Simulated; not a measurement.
# O on Al(111): change of the work function, part 3 of 3

Aim: the work function of Al(111) at several coverages of O (fcc site), and the dipole that each adsorbate carries.

Plane-wave DFT, PBE, built-in PAW.

So far, work function, upper face (eV): step 2 (the clean slab) 4.02; step 3 (17 atoms, coverage 0.25 ML, cell 2x2) 3.95.

### Step 4. The covered slab, k-mesh 12×12×1, coverage 1 ML

System of this step: Al4O (O/Al(111)). The cell holds 5 atoms: 4 Al and 1 O. Cell: a = 2.864 Å, b = 2.864 Å, c = 25.945 Å, α = 90.0°, β = 90.0°, γ = 60.0°. Vacuum lies along c.

Another coverage, to see how the dipoles act on each other as their distance changes.

Contents of input.yaml:

```yaml
crystal:
  lattice:
    - [2.8637824638, 0.0, 0.0]
    - [1.4318912319, 2.4801083646, 0.0]
    - [0.0, 0.0, 25.9454956856]
  atoms:
    - { symbol: Al, position: [0.0, 0.0, 0.3468810197] }
    - { symbol: Al, position: [0.3333333333, 0.3333333333, 0.4370033522] }
    - { symbol: Al, position: [0.6666666667, 0.6666666667, 0.5250992274] }
    - { symbol: Al, position: [0.0, 0.0, 0.6150397924] }
    - { symbol: O, position: [0.3333333333, 0.3333333333, 0.6531189803] }
kpoints:
  mp_grid: { grid: [12, 12, 1] }
hamiltonian:
  xc: pbe
scf:
  occupations: { method: fermi_dirac, width: 0.1 }
  convergence: { dr2_threshold: 1.0e-08 }
efield:
  axis: 3
  dipole_correction: true
  ramp_position: 0.97
  ramp_width: 0.06
relax:
  f_tol: 0.02
  max_steps: 60
  constraints: [{ sites: [0, 1] }]
output:
  write_potential: true
  write_density: true
  volumetric_format: npy
```

The run is started by

```
$ dft run input.yaml --threads 2 --pin off --max-ram 3072MiB --backend cpu --events-out ev --progress --plain --runs-dir out
```

Numbers of over 12 decimals in the logs are rounded to 6 here.

Output:

```text
[...]
Crystal: 5 atoms, lattice volume = 184.278 Å³
Basis set: ecut = 420 eV, 3615 PW (Γ), exchange–correlation on 40×40×360 points (8 copies of the dense FFT grid, shifted against one another)
Bands: 14, of which v1, the nominal top of the filled ones, is band 9 counted from 1 (8 counted from 0)
Symmetry: 6 space group operations
[...]
k-points: 19 of 144 (time reversal used)
[...]
SCF iter   1: F=—  HF=-2718.411175 eV  |F-HF|=—  |Δ(HF+E_count)|=         —  Δρ=2.18e-3  dr2=4.91e-2  ethr=1.77e-3  p=-0.130 e·Å  D=-1.28e-1 V/Å  ΔV_dip=3.32 eV  dr2_dipole=1.23e-2  V_vac-E_F(+/−)=7.27/3.94 eV  ⟨swp⟩=8.8  Hψ=2217  notcnv=0
[...]
SCF iter   8: F=-2718.406968 eV  HF=-2718.406968 eV  |F-HF|=6.60e-9  |Δ(HF+E_count)|=   1.82e-8  Δρ=5.83e-7  dr2=1.60e-9  ethr=5.56e-11  p=-0.129 e·Å  D=-1.27e-1 V/Å  ΔV_dip=3.29 eV  dr2_dipole=4.50e-11  V_vac-E_F(+/−)=7.28/3.99 eV  ⟨swp⟩=9.8  Hψ=1840  notcnv=0
SCF 1 converged in 8 iterations: F = -2718.406968 eV  dr2 = 1.60e-9
[...]
relax step   1: F+E_penalty+E_count = -2718.40696785 eV  Δ(F+E_penalty+E_count) = +0.000e0 eV  max|allowed force component| = 3.769e0 eV/Å  Δτ_max = 0.0000 Å  (8 SCF iters, accepted)
[...]
SCF iter   8: F=-2718.801322 eV  HF=-2718.801322 eV  |F-HF|=1.24e-8  |Δ(HF+E_count)|=   7.00e-8  Δρ=8.67e-7  dr2=3.80e-9  ethr=5.56e-11  p=-0.085 e·Å  D=-8.31e-2 V/Å  ΔV_dip=2.16 eV  dr2_dipole=4.02e-11  V_vac-E_F(+/−)=6.15/3.99 eV  ⟨swp⟩=10.0  Hψ=1837  notcnv=0
SCF 2 converged in 8 iterations: F = -2718.801322 eV  dr2 = 3.80e-9
[...]
relax step   2: F+E_penalty+E_count = -2718.80132184 eV  Δ(F+E_penalty+E_count) = -3.944e-1 eV  max|allowed force component| = 1.951e0 eV/Å  Δτ_max = 0.1333 Å  (8 SCF iters, accepted)
[...]
SCF iter   8: F=-2718.928378 eV  HF=-2718.928378 eV  |F-HF|=1.19e-8  |Δ(HF+E_count)|=   7.60e-8  Δρ=1.73e-6  dr2=8.68e-9  ethr=5.56e-11  p=-0.030 e·Å  D=-2.94e-2 V/Å  ΔV_dip=0.76 eV  dr2_dipole=9.37e-10  V_vac-E_F(+/−)=4.76/3.99 eV  ⟨swp⟩=10.1  Hψ=1878  notcnv=0
SCF 3 converged in 8 iterations: F = -2718.928378 eV  dr2 = 8.68e-9
[...]
relax step   3: F+E_penalty+E_count = -2718.92837804 eV  Δ(F+E_penalty+E_count) = -1.271e-1 eV  max|allowed force component| = 1.460e-1 eV/Å  Δτ_max = 0.1339 Å  (8 SCF iters, accepted)
[...]
relax step   4: F+E_penalty+E_count = -2718.92903208 eV  Δ(F+E_penalty+E_count) = -6.540e-4 eV  max|allowed force component| = 6.513e-2 eV/Å  Δτ_max = 0.0323 Å  (7 SCF iters, accepted)
SCF iter   1: F=—  HF=-2718.929676 eV  |F-HF|=—  |Δ(HF+E_count)|=         —  Δρ=4.35e-4  dr2=2.78e-3  ethr=6.72e-5  p=-0.032 e·Å  D=-3.13e-2 V/Å  ΔV_dip=0.81 eV  dr2_dipole=6.55e-4  V_vac-E_F(+/−)=4.82/4.01 eV  ⟨swp⟩=2.3  Hψ=813  notcnv=0  defer=2
[...]
SCF iter   6: F=-2718.929405 eV  HF=-2718.929405 eV  |F-HF|=1.10e-8  |Δ(HF+E_count)|=   2.43e-7  Δρ=9.91e-7  dr2=7.75e-9  ethr=5.56e-11  p=-0.033 e·Å  D=-3.21e-2 V/Å  ΔV_dip=0.83 eV  dr2_dipole=3.79e-9  V_vac-E_F(+/−)=4.84/4.00 eV  ⟨swp⟩=8.7  Hψ=2084  notcnv=0
SCF 5 converged in 6 iterations: F = -2718.929405 eV  dr2 = 7.75e-9
relax step   5: F+E_penalty+E_count = -2718.92940524 eV  Δ(F+E_penalty+E_count) = -3.732e-4 eV  max|allowed force component| = 2.165e-3 eV/Å  Δτ_max = 0.0074 Å  (6 SCF iters, accepted)
[...]
WARN: The output density's exchange-correlation potential varies sharply where the density is thin. Do not read a vacuum level from v_tot or v_xc, or from such a field of the output density. On a cell that repeats whose density bears no net charge and no dipole along the vacuum's axis use v_es (v_loc + v_h of the components); under efield.dipole_correction with no amplitude use v_es + v_field, which holds any externa [...]
SCF converged after 6 iterations
Free energy (F): -2718.929405 eV
[...]
Internal energy: -2718.861121 eV  (E = F + TS)
E sigma→0 (E₀):  -2718.895263 eV
Entropy (-TS):   -0.068284 eV (-13.657 meV/atom)
Fermi energy:    0.504368 eV
Dipole field:    D = -0.032206 V/Å  (p = -0.032798 e·Å, saw-weighted, corrected)
Work function:   Φ+ = 4.8384 eV   Φ− = 4.0028 eV
[...]
--- Forces (eV/Å), atoms counted from 1 ---
  atom   1  Al    -0.00000000     0.00000000    -0.03507842
  atom   2  Al     0.00000000     0.00000000     0.03890190
  atom   3  Al    -0.00000000     0.00000000    -0.00216520
  atom   4  Al     0.00000000     0.00000000     0.00025747
  atom   5  O     -0.00000000    -0.00000000    -0.00187556
  max |Σ_I F_I| component: 4.02e-5 eV/Å
--- Band table (eV; the first three rows and the last of 19) ---
  k-point 0: bands = [... 5 lower, -4.3048, -4.3048, -3.0286, -0.0403, 2.7268, 4.1997, 4.9292, 5.2008, ... 1 higher]
  k-point 1: bands = [... 5 lower, -4.6565, -4.3585, -2.8741, 0.1387, 2.9338, 4.3901, 5.0760, 5.3752, ... 1 higher]
  k-point 2: bands = [... 5 lower, -4.7105, -4.5014, -2.4702, 0.6039, 3.4502, 4.9066, 5.4286, 5.7846, ... 1 higher]
  k-point 18: bands = [... 5 lower, -2.4477, -2.3585, -1.3114, -1.2075, -0.8163, 0.3888, 1.3115, 1.9644, ... 1 higher]
--- Relaxed structure (5 steps of the walk, 5 accepted, 0 SCFs on fresh bases) ---
  F+E_penalty+E_count = -2718.92940524 eV   max|allowed force component| = 2.165e-3 eV/Å
  atoms:
[...]
- { symbol: Al, position: [0.333333, 0.333333, 0.437003] }
    - { symbol: Al, position: [0.666667, 0.666667, 0.524472] }
[...]
- { symbol: O, position: [0.333333, 0.333333, 0.643795] }
```

It took 9.1 s on 2 threads of Arm Neoverse V2, shared host; peak memory 0.37 GiB.

The steps of the relaxation:

| step | energy less that of the first step (eV) | largest force component (eV/Å) |
| --- | --- | --- |
| 1 | 0.0000 | 3.7694 |
| 2 | -0.3944 | 1.9514 |
| 3 | -0.5214 | 0.1460 |
| 4 | -0.5221 | 0.0651 |
| 5 | -0.5224 | 0.0022 |

Forces are held to the 6 operations that the run works with; a distortion that breaks them can't arise in this run.

The atoms that moved most (Å):

| atom | dx | dy | dz | length |
| --- | --- | --- | --- | --- |
| O5 | 0.000 | 0.000 | -0.242 | 0.242 |
| Al4 | 0.000 | 0.000 | 0.024 | 0.024 |
| Al3 | 0.000 | 0.000 | -0.016 | 0.016 |

The relaxed structure:

```xyz
5
Lattice="2.8638 0.0000 0.0000 1.4319 2.4801 0.0000 0.0000 0.0000 25.9455" Properties=species:S:1:pos:R:3
Al    0.0000    0.0000    9.0000
Al    1.4319    0.8267   11.3383
Al    2.8638    1.6534   13.6077
Al    0.0000    0.0000   15.9817
O     1.4319    0.8267   16.7036
```

This step gave:

| Quantity | Value |
| --- | --- |
| energy at zero smearing | -2718.8953 eV |
| work function, upper face | 4.838 eV |
| work function, lower face | 4.003 eV |
| dipole along the normal | -0.03280 e·Å |
| step between the vacuum levels | 0.8356 eV |

Running mean over 2.338 Å of the planar mean; the ramp of the sawtooth is left out. Electron's electrostatic potential energy less the Fermi level against z:

z (Å), electron's electrostatic potential energy less the Fermi level (eV) and a bar from the least value:
```
      3.5       4.00 ############################
      4.0       4.00 ############################
      4.5       4.00 ############################
      5.0       4.00 ############################
      5.5       3.97 ############################
      6.0       3.90 ############################
      6.5       3.67 ###########################
      7.0       2.89 #########################
      7.5       0.97 #####################
      8.0      -1.39 ###############
      8.5      -3.51 ##########
      9.0      -4.44 ########
      9.5      -4.60 ########
     10.0      -4.61 ########
     10.5      -4.63 #######
     11.0      -4.63 #######
     11.5      -4.69 #######
     12.0      -4.86 #######
     12.5      -4.91 #######
     13.0      -4.87 #######
     13.5      -4.67 #######
     14.0      -4.60 ########
     14.5      -4.66 #######
     15.0      -4.93 #######
     15.5      -6.37 ###
     16.0      -7.77 
     16.5      -6.87 ##
     17.0      -4.39 ########
     17.5      -1.27 ###############
     18.0       2.45 ########################
     18.5       4.42 #############################
     19.0       4.77 ##############################
     19.5       4.82 ##############################
     20.0       4.83 ##############################
     20.5       4.84 ##############################
     21.0       4.84 ##############################
     21.5       4.84 ##############################
     22.0       4.84 ##############################
     22.5       4.84 ##############################
```

The relaxation took 5 steps and lowered the energy by 0.52 eV; the largest force on the free atoms ends at 0.0022 eV/Å.

The covered face has 4.84 eV, +0.82 eV against the clean one; the bare back face has moved by -0.02 eV, a measure of how thin the slab is.

### Step 5. Adsorbate added, k-mesh 4×4×1, coverage 0.111 ML

System of this step: Al36O (O/Al(111)). The cell holds 37 atoms: 36 Al and 1 O. Its edges and angles: a = 8.591 Å, b = 8.591 Å, c = 25.945 Å, α = 90.0°, β = 90.0°, γ = 60.0°. Vacuum lies along c.

Another coverage, to see how the dipoles act on each other as their distance changes.

Contents of input.yaml:

```yaml
crystal:
  lattice:
    - [8.5913473915, 0.0, 0.0]
    - [4.2956736957, 7.4403250937, 0.0]
    - [0.0, 0.0, 25.9454956856]
  atoms:
    - { symbol: Al, position: [0.0, 0.0, 0.3468810197] }
    - { symbol: Al, position: [0.1111111111, 0.1111111111, 0.4370033522] }
    - { symbol: Al, position: [0.2222222222, 0.2222222222, 0.5250992274] }
    - { symbol: Al, position: [0.0, 0.0, 0.6150397924] }
    - { symbol: Al, position: [0.0, 0.3333333333, 0.3468810197] }
    - { symbol: Al, position: [0.1111111111, 0.4444444444, 0.4370033522] }
    - { symbol: Al, position: [0.2222222222, 0.5555555556, 0.5250992274] }
    - { symbol: Al, position: [0.0, 0.3333333333, 0.6150397924] }
    - { symbol: Al, position: [0.0, 0.6666666667, 0.3468810197] }
    - { symbol: Al, position: [0.1111111111, 0.7777777778, 0.4370033522] }
    - { symbol: Al, position: [0.2222222222, 0.8888888889, 0.5250992274] }
    - { symbol: Al, position: [0.0, 0.6666666667, 0.6150397924] }
    - { symbol: Al, position: [0.3333333333, 0.0, 0.3468810197] }
    - { symbol: Al, position: [0.4444444444, 0.1111111111, 0.4370033522] }
    - { symbol: Al, position: [0.5555555556, 0.2222222222, 0.5250992274] }
    - { symbol: Al, position: [0.3333333333, 0.0, 0.6150397924] }
    - { symbol: Al, position: [0.3333333333, 0.3333333333, 0.3468810197] }
    - { symbol: Al, position: [0.4444444444, 0.4444444444, 0.4370033522] }
    - { symbol: Al, position: [0.5555555556, 0.5555555556, 0.5250992274] }
    - { symbol: Al, position: [0.3333333333, 0.3333333333, 0.6150397924] }
    - { symbol: Al, position: [0.3333333333, 0.6666666667, 0.3468810197] }
    - { symbol: Al, position: [0.4444444444, 0.7777777778, 0.4370033522] }
    - { symbol: Al, position: [0.5555555556, 0.8888888889, 0.5250992274] }
    - { symbol: Al, position: [0.3333333333, 0.6666666667, 0.6150397924] }
    - { symbol: Al, position: [0.6666666667, 0.0, 0.3468810197] }
    - { symbol: Al, position: [0.7777777778, 0.1111111111, 0.4370033522] }
    - { symbol: Al, position: [0.8888888889, 0.2222222222, 0.5250992274] }
    - { symbol: Al, position: [0.6666666667, 0.0, 0.6150397924] }
    - { symbol: Al, position: [0.6666666667, 0.3333333333, 0.3468810197] }
    - { symbol: Al, position: [0.7777777778, 0.4444444444, 0.4370033522] }
    - { symbol: Al, position: [0.8888888889, 0.5555555556, 0.5250992274] }
    - { symbol: Al, position: [0.6666666667, 0.3333333333, 0.6150397924] }
    - { symbol: Al, position: [0.6666666667, 0.6666666667, 0.3468810197] }
    - { symbol: Al, position: [0.7777777778, 0.7777777778, 0.4370033522] }
    - { symbol: Al, position: [0.8888888889, 0.8888888889, 0.5250992274] }
    - { symbol: Al, position: [0.6666666667, 0.6666666667, 0.6150397924] }
    - { symbol: O, position: [0.1111111111, 0.1111111111, 0.6531189803] }
kpoints:
  mp_grid: { grid: [4, 4, 1] }
hamiltonian:
  xc: pbe
scf:
  occupations: { method: fermi_dirac, width: 0.1 }
  convergence: { dr2_threshold: 1.0e-08 }
efield:
  axis: 3
  dipole_correction: true
  ramp_position: 0.97
  ramp_width: 0.06
relax:
  f_tol: 0.02
  max_steps: 60
  constraints:
    - { sites: [0, 1, 4, 5, 8, 9, 12, 13, 16, 17, 20, 21, 24, 25, 28, 29, 32, 33] }
output:
  write_potential: true
  write_density: true
  volumetric_format: npy
```

Output:

```text
[...]
Crystal: 37 atoms, lattice volume = 1658.499 Å³
Basis set: ecut = 420 eV, 32421 PW (Γ), exchange–correlation on 120×120×360 points (8 copies of the dense FFT grid, shifted against one another)
Bands: 94, of which v1, the nominal top of the filled ones, is band 57 counted from 1 (56 counted from 0)
Symmetry: 6 space group operations
[...]
- { symbol: Al, position: [-0.00329957, 0.339932, 0.616056] }
[...]
- { symbol: Al, position: [0.666667, 0.666667, 0.346881] }
    - { symbol: Al, position: [0.777778, 0.777778, 0.4370033522] }
    - { symbol: Al, position: [0.888796, 0.888796, 0.525335] }
    - { symbol: Al, position: [0.667098, 0.667098, 0.616343] }
    - { symbol: O, position: [0.111111, 0.111111, 0.645441] }
[key lines of the parts left out:]
SCF converged after 6 iterations
Free energy (F): -19912.784596 eV
Fermi energy:    0.393553 eV
Dipole field:    D = 0.000259 V/Å  (p = 0.002374 e·Å, saw-weighted, corrected)
Work function:   Φ+ = 3.9836 eV   Φ− = 3.9903 eV
```

Run time: 2.1 min. Hardware: 2 threads; peak memory 2 GiB; 4.1 min of CPU time.

Step by step:

| step | energy less that of the first step (eV) | largest force component (eV/Å) |
| --- | --- | --- |
| 1 | 0.0000 | 1.3284 |
| 2 | -0.1079 | 0.8494 |
| 3 | -0.1561 | 0.1349 |
| 4 | -0.1573 | 0.0270 |
| 5 | -0.1580 | 0.0026 |

Forces are held to the 6 operations that the run works with; a distortion that breaks them can't arise in this run.

The atoms that moved most (Å):

| atom | dx | dy | dz | length |
| --- | --- | --- | --- | --- |
| O37 | 0.000 | 0.000 | -0.199 | 0.199 |
| Al32 | -0.020 | 0.011 | -0.072 | 0.075 |
| Al20 | 0.020 | 0.011 | -0.072 | 0.075 |
| Al24 | 0.000 | -0.023 | -0.072 | 0.075 |
| Al8 | 0.000 | 0.049 | 0.026 | 0.056 |
| Al4 | -0.043 | -0.025 | 0.026 | 0.056 |
| Al16 | 0.043 | -0.025 | 0.026 | 0.056 |
| Al12 | -0.006 | 0.003 | 0.034 | 0.034 |

Final coordinates:

```xyz
37
Lattice="8.5913 0.0000 0.0000 4.2957 7.4403 0.0000 0.0000 0.0000 25.9455" Properties=species:S:1:pos:R:3
Al    0.0000    0.0000    9.0000
Al    1.4319    0.8267   11.3383
Al    2.8625    1.6527   13.6264
Al   -0.0425   -0.0245   15.9839
Al    1.4319    2.4801    9.0000
Al    2.8638    3.3068   11.3383
Al    4.2823    4.1412   13.5997
Al    1.4319    2.5292   15.9839
Al    2.8638    4.9602    9.0000
Al    4.2957    5.7869   11.3383
Al    5.7276    6.6150   13.6264
Al    2.8582    4.9634   15.9913
Al    2.8638    0.0000    9.0000
Al    4.2957    0.8267   11.3383
Al    5.7276    1.6380   13.5997
Al    2.9063   -0.0245   15.9839
Al    4.2957    2.4801    9.0000
Al    5.7276    3.3068   11.3383
Al    7.1728    4.1412   13.5997
Al    4.3153    2.4914   15.8860
Al    5.7276    4.9602    9.0000
Al    7.1595    5.7869   11.3383
Al    8.5925    6.6129   13.6301
Al    5.7276    4.9375   15.8860
Al    5.7276    0.0000    9.0000
Al    7.1595    0.8267   11.3383
Al    8.5926    1.6527   13.6264
Al    5.7276   -0.0064   15.9913
Al    7.1595    2.4801    9.0000
Al    8.5913    3.3068   11.3383
Al   10.0232    4.1349   13.6301
Al    7.1398    2.4914   15.8860
Al    8.5913    4.9602    9.0000
Al   10.0232    5.7869   11.3383
Al   11.4539    6.6129   13.6301
Al    8.5969    4.9634   15.9913
O     1.4319    0.8267   16.7463
```

The relaxation took 5 steps and lowered the energy by 0.16 eV; the largest force on the free atoms ends at 0.0026 eV/Å.

The covered face has 3.98 eV, -0.04 eV against the clean one; the bare back face has moved by -0.03 eV, a measure of how thin the slab is.

### Step 6. Work function against coverage

This step: plane-wave DFT, PBE, built-in PAW; work function against coverage.

The runs are now put side by side.

This step gave:

```
work function of the clean face     : 4.021 eV
largest change of the work function : 0.8179 eV
```

The work function of the covered face by coverage:

| coverage (adsorbates/nm²) | work function of the covered face (eV) |
| --- | --- |
| 0.00 | 4.02 |
| 1.56 | 3.98 |
| 3.52 | 3.95 |
| 14.08 | 4.84 |

The dipole per adsorbate comes from the change of the cell's dipole. Coverage, by row:

| coverage (1/nm²) | coverage (ML) | work function (eV) | change (eV) | dipole per adsorbate, positive end outwards (debye) | mean height of the added atoms over the highest substrate atom (Å) |
| --- | --- | --- | --- | --- | --- |
| 1.564 | 0.1111 | 3.984 | -0.03697 | 0.015 | 0.7549 |
| 3.52 | 0.25 | 3.946 | -0.07429 | 0.01 | 0.7573 |
| 14.08 | 1 | 4.838 | 0.8179 | -0.157 | 0.7218 |

### Step 7. Results

```yaml
work_function_of_the_clean_face: 4.02 eV
work_function_at_0p11_ml: 3.98 eV
work_function_at_0p25_ml: 3.95 eV
work_function_at_1_ml: 4.84 eV
dipole_per_adsorbate_at_0p11_ml_positive_end_outwards: 0.01 D
```

**Reading.** At the lowest coverage O changes the work function of Al(111) by under 0.15 eV, within the error of so thin a slab; the largest change, +0.82 eV, comes at higher coverage. The slab has 4 layers, at the tabulated experimental lattice constant, one starting site was run, and quantum-size effects of a slab this thin can reach one or two tenths of an eV.

[Logs are printed without paths, hosts, clocks, repeated set-up lines and the standing remarks that a program may print on its own settings, such as how far it seeks lower states.]

[Hosts, paths, dates, database ids (printed as entryN), source tags and the programs' standing remarks are cut or masked in the printed files.]

[Maps of the electrostatic potential energy from the program leave out the sawtooth potential of an applied field or a dipole correction, so their vacuum need not be flat; planar profiles and work functions include it.]
